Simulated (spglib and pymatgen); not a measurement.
## Tm2Pt2O7: a form to analyse

Tm$_{2}$Pt$_{2}$O$_{7}$: cubic, a = 10.0906 Å, b = 10.0906 Å, c = 10.0906 Å, α = 90.00°, β = 90.00°, γ = 90.00°.

Q: Compute d for (-2 2 3) and (-2 3 -1) and their interplanar angle.

A: d(-2 2 3) = 2.447 Å, d(-2 3 -1) = 2.697 Å, angle between normals 63.0°; both lie in the zone [-11 -8 -2].

Q: Compute d for (310) and (110) and their interplanar angle.

A: d(310) = 3.191 Å, d(110) = 7.135 Å, angle between normals 26.6°; both lie in the zone [001].

Q: Compute d for (3 2 -1) and (0 -1 3) and their interplanar angle.

A: d(3 2 -1) = 2.697 Å, d(0 -1 3) = 3.191 Å, angle between normals 115.0°; both lie in the zone [5 -9 -3].

Structure: Materials Project mp-1101257, relaxed with DFT. By spglib and pymatgen, symprec 0.01 Å.
